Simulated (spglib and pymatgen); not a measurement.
**BeTe in P6₃mc**

Space group P6₃mc (No. 186); a = b = 3.9966 Å, c = 6.5868 Å, α = β = 90.00°, γ = 120.00°

```csv
atom,site,symmetry,x,y,z
Be,2b,3m.,0.3333,0.6667,0.0004
Te,2b,3m.,0.3333,0.6667,0.3746
```

Q: Decompose the zone-centre vibrations into irreducible representations and say which are IR or Raman active.

A: Point group 6mm, 4 atoms in the primitive cell, 12 modes. Γ = 2A1 + 2B1 + 2E1 + 2E2. Acoustic: A1 + E1. IR active: A1 + E1. Raman active: A1 + E1 + 2E2. Silent: 2B1. (Labels as in phonopy's character tables, standard setting.)

Q: State what symmetry allows for the dielectric, piezoelectric and elastic tensors.

A: 
- Point group: 6mm
- Centre of inversion: no
- Chiral (Sohncke) group: no
- Spontaneous polarisation: allowed, components z
- Dielectric tensor: 2 independent; non-zero ε11, ε22, ε33
- Piezoelectric tensor: 3 independent; non-zero d15, d24, d31, d32, d33
- Elastic tensor: 5 independent; non-zero C11, C12, C13, C22, C23, C33, C44, C55, C66

(Cartesian frame: a along x, b in the xy plane; Voigt indices.)

Coordinates from mp-1183441 of the Materials Project (computed, not measured). By spglib and pymatgen, symprec 0.01 Å.
